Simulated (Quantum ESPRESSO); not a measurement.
Field gradients of Cs2KSbF6 from a PBE PAW density (pw.x of a modified build of Quantum ESPRESSO, JTH datasets) with the all-electron reconstruction of Petrilli and co-workers, 22.5 Ha, k-mesh 4×4×4 through Γ:

```
CELL_PARAMETERS angstrom
      0.00000     4.77325     4.91789
      4.77325     0.00000     4.91789
      4.77325     4.77325     0.00000
ATOMIC_POSITIONS crystal
  K  0.50000 0.50000 0.50000
  Cs 0.75000 0.75000 0.75000
  Cs 0.25000 0.25000 0.25000
  Sb 0.00000 0.00000 0.00000
  F  0.76885 0.23115 0.23115
  F  0.23115 0.76885 0.76885
  F  0.23115 0.76885 0.23115
  F  0.76885 0.23115 0.76885
  F  0.22748 0.22748 0.77252
  F  0.77252 0.77252 0.22748
```
The cell was made here from a computed Materials Project entry: strained by +2 % along the cube axis and by -1 % across it, atoms relaxed (PBE without dispersion, pw.x of Quantum ESPRESSO, symmetry kept). The parent is Cs2KSbF6 in Fm-3m; whether this form has been observed was not checked. Stability against distortions was not tested.

Vzz is the sum of three terms, each taken along its main axis: the smooth valence density, the ions (nucleus and frozen core) with the augmentation charges of all other spheres, and the all-electron minus smooth density in the atom's own sphere. The split hangs on the datasets.  Cores are frozen. Against all-electron runs on small test molecules, this scheme's |Vzz| missed by +10 % on K, −6 to +4 % (−29 % in KF) on F. Sb had no test against all-electron runs. Spin–orbit coupling is left out, a limit on Sb.

```json
[
 {"site": "K (atom 1)", "smooth valence density": "0.036", "ions and other spheres": "-0.028", "own sphere": "?", "Vzz (a.u.)": "?"},
 {"site": "Sb (atom 4)", "smooth valence density": "0.016", "ions and other spheres": "-0.015", "own sphere": "?", "Vzz (a.u.)": "?"},
 {"site": "F1 (atoms 5, 6, 7, 8)", "smooth valence density": "-0.175", "ions and other spheres": "0.273", "own sphere": "?", "Vzz (a.u.)": "?"},
 {"site": "F2 (atoms 9, 10)", "smooth valence density": "-0.144", "ions and other spheres": "0.244", "own sphere": "?", "Vzz (a.u.)": "?"}
]
```

Task: Complete the blanks.

Result: 
- K (atom 1), own sphere: 0.108
- K (atom 1), Vzz (a.u.): 0.116
- Sb (atom 4), own sphere: 0.156
- Sb (atom 4), Vzz (a.u.): 0.157
- F1 (atoms 5, 6, 7, 8), own sphere: 0.398
- F1 (atoms 5, 6, 7, 8), Vzz (a.u.): 0.496
- F2 (atoms 9, 10), own sphere: 0.425
- F2 (atoms 9, 10), Vzz (a.u.): 0.525
